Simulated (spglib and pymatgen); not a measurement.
```yaml
crystal:
  lattice:
    - [9.13600, 0.00000, 0.00000]
    - [0.00000, 6.89765, 0.00000]
    - [0.00000, 0.00000, 12.51316]
  atoms:
    - { symbol: Ba, position: [0.63218, 0.25000, 0.57872] }
    - { symbol: Ba, position: [0.36782, 0.75000, 0.42128] }
    - { symbol: Ba, position: [0.86782, 0.75000, 0.07872] }
    - { symbol: Ba, position: [0.13218, 0.25000, 0.92128] }
    - { symbol: Ba, position: [0.97678, 0.25000, 0.32569] }
    - { symbol: Ba, position: [0.02322, 0.75000, 0.67431] }
    - { symbol: Ba, position: [0.52322, 0.75000, 0.82569] }
    - { symbol: Ba, position: [0.47678, 0.25000, 0.17431] }
    - { symbol: Ti, position: [0.72731, 0.25000, 0.92622] }
    - { symbol: Ti, position: [0.27269, 0.75000, 0.07378] }
    - { symbol: Ti, position: [0.77269, 0.75000, 0.42622] }
    - { symbol: Ti, position: [0.22731, 0.25000, 0.57378] }
    - { symbol: S, position: [0.80799, 0.25000, 0.09666] }
    - { symbol: S, position: [0.19201, 0.75000, 0.90334] }
    - { symbol: S, position: [0.69201, 0.75000, 0.59666] }
    - { symbol: S, position: [0.30799, 0.25000, 0.40334] }
    - { symbol: S, position: [0.33101, 0.50801, 0.64983] }
    - { symbol: S, position: [0.66899, 0.49199, 0.35017] }
    - { symbol: S, position: [0.16899, 0.49199, 0.14983] }
    - { symbol: S, position: [0.83101, 0.50801, 0.85017] }
    - { symbol: S, position: [0.83101, 0.99199, 0.85017] }
    - { symbol: S, position: [0.16899, 0.00801, 0.14983] }
    - { symbol: S, position: [0.66899, 0.00801, 0.35017] }
    - { symbol: S, position: [0.33101, 0.99199, 0.64983] }
    - { symbol: S, position: [0.51817, 0.75000, 0.09099] }
    - { symbol: S, position: [0.48183, 0.25000, 0.90901] }
    - { symbol: S, position: [0.98183, 0.25000, 0.59099] }
    - { symbol: S, position: [0.01817, 0.75000, 0.40901] }
```

Task: Write the same structure as an XYZ file.

Result: 
```xyz
28
Lattice="9.1360 0.0000 0.0000 0.0000 6.8976 0.0000 0.0000 0.0000 12.5132" Properties=species:S:1:pos:R:3 pbc="T T T"
Ba     5.7756     1.7244     7.2416
Ba     3.3604     5.1732     5.2715
Ba     7.9284     5.1732     0.9850
Ba     1.2076     1.7244    11.5281
Ba     8.9239     1.7244     4.0754
Ba     0.2121     5.1732     8.4377
Ba     4.7801     5.1732    10.3320
Ba     4.3559     1.7244     2.1812
Ti     6.6447     1.7244    11.5899
Ti     2.4913     5.1732     0.9232
Ti     7.0593     5.1732     5.3334
Ti     2.0767     1.7244     7.1798
S      7.3818     1.7244     1.2095
S      1.7542     5.1732    11.3036
S      6.3222     5.1732     7.4661
S      2.8138     1.7244     5.0471
S      3.0241     3.5041     8.1314
S      6.1119     3.3936     4.3817
S      1.5439     3.3936     1.8748
S      7.5921     3.5041    10.6383
S      7.5921     6.8424    10.6383
S      1.5439     0.0553     1.8748
S      6.1119     0.0553     4.3817
S      3.0241     6.8424     8.1314
S      4.7340     5.1732     1.1386
S      4.4020     1.7244    11.3746
S      8.9700     1.7244     7.3952
S      0.1660     5.1732     5.1180
```

Structure: Materials Project mp-17908, relaxed with DFT. (spglib and pymatgen; tolerance 0.01 Å.)
